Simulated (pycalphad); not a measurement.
All values are pycalphad results on the COST 507 light-alloy database (1999) (1 atm), not direct measurements. The database dates from 1999; later assessments differ in places, in temperatures and in the compounds included. Phase fractions are per mole of atoms.

Question: Give the equilibrium state of Al-58.13W (wt.%) at 850 K.

Answer: AL5W, fraction 0.921, with 57.7 W wt.%; AL4W, fraction 0.079, with 63.0 W wt.%.

Question: Give the equilibrium state of Al-58.13W (wt.%) at 1550 K.

Answer: 
```
T = 1550.00 K, P = 101325 Pa, N = 1 mol of atoms
G = -89306 J/mol, H = 30495 J/mol, S = 77.29 J/(mol K)  (SER reference)
chemical potentials (J/mol): Al -87942, W -96000
phase             fraction      x(Al)       x(W)
AL4W                0.7746     0.8000     0.2000
LIQUID              0.2254     0.9362     0.0638
```

Database names, with the compositions (at.%) that they take in these runs: AL4W: Al 80 W 20; AL5W: Al 83 W 17.
